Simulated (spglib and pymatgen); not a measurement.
**RbTaTiO5: a form to analyse**

This cell was written in a non-standard basis with a shifted origin.

```yaml
crystal:
  lattice:
    - [6.54656, 0.00000, 0.00000]
    - [0.00000, 0.00000, -19.32636]
    - [0.00000, 3.84145, 19.32636]
  atoms:
    - { symbol: O, position: [0.79761, 0.87259, 0.00819] }
    - { symbol: O, position: [0.29761, 0.51719, 0.00819] }
    - { symbol: O, position: [0.39751, 0.83009, 0.00819] }
    - { symbol: O, position: [0.01261, 0.95369, 0.50819] }
    - { symbol: O, position: [0.21201, 0.95369, 0.00819] }
    - { symbol: O, position: [0.60021, 0.02199, 0.50819] }
    - { symbol: O, position: [0.69031, 0.64129, 0.50819] }
    - { symbol: O, position: [0.89751, 0.55969, 0.00819] }
    - { symbol: O, position: [0.10021, 0.36779, 0.50819] }
    - { symbol: O, position: [0.62441, 0.02199, 0.00819] }
    - { symbol: O, position: [0.51261, 0.43609, 0.50819] }
    - { symbol: O, position: [0.32711, 0.55969, 0.50819] }
    - { symbol: O, position: [0.53431, 0.64129, 0.00819] }
    - { symbol: O, position: [0.42701, 0.87259, 0.50819] }
    - { symbol: O, position: [0.03431, 0.74849, 0.00819] }
    - { symbol: O, position: [0.12441, 0.36779, 0.00819] }
    - { symbol: O, position: [0.92701, 0.51719, 0.50819] }
    - { symbol: O, position: [0.71201, 0.43609, 0.00819] }
    - { symbol: O, position: [0.19031, 0.74849, 0.50819] }
    - { symbol: O, position: [0.82711, 0.83009, 0.50819] }
    - { symbol: Rb, position: [0.65881, 0.24899, 0.50819] }
    - { symbol: Rb, position: [0.15881, 0.14079, 0.50819] }
    - { symbol: Rb, position: [0.56581, 0.24899, 0.00819] }
    - { symbol: Rb, position: [0.06581, 0.14079, 0.00819] }
    - { symbol: Ta, position: [0.09311, 0.84019, 0.00819] }
    - { symbol: Ta, position: [0.13151, 0.84019, 0.50819] }
    - { symbol: Ta, position: [0.63151, 0.54959, 0.50819] }
    - { symbol: Ta, position: [0.59311, 0.54959, 0.00819] }
    - { symbol: Ti, position: [0.54791, 0.91119, 0.00819] }
    - { symbol: Ti, position: [0.67671, 0.91119, 0.50819] }
    - { symbol: Ti, position: [0.17671, 0.47859, 0.50819] }
    - { symbol: Ti, position: [0.04791, 0.47859, 0.00819] }
```

**Question.** What is the symmetry of this crystal? Give space group, standard cell and sites.

**Answer.** Orthorhombic, point group mmm, Pearson symbol oP32; the primitive cell holds 32 atoms. Sites, in one of the equivalent choices of origin:

Space group Pnma (No. 62); a = 6.5466 Å, b = 3.8415 Å, c = 19.3264 Å, α = 90.00°, β = 90.00°, γ = 90.00°

```tsv
atom	site	symmetry	x	y	z
Rb	4c	.m.	0.2035	0.7500	0.1959
Ti	4c	.m.	0.3144	0.2500	0.0337
Ta	4c	.m.	0.2692	0.2500	0.3953
O	4c	.m.	0.0647	0.2500	0.0723
O	4c	.m.	0.4648	0.2500	0.1148
O	4c	.m.	0.2379	0.2500	0.9229
O	4c	.m.	0.1503	0.2500	0.5088
O	4c	.m.	0.3280	0.2500	0.3036
```

Structure: Materials Project mp-1219631, relaxed with DFT. By spglib and pymatgen, symprec 0.01 Å.
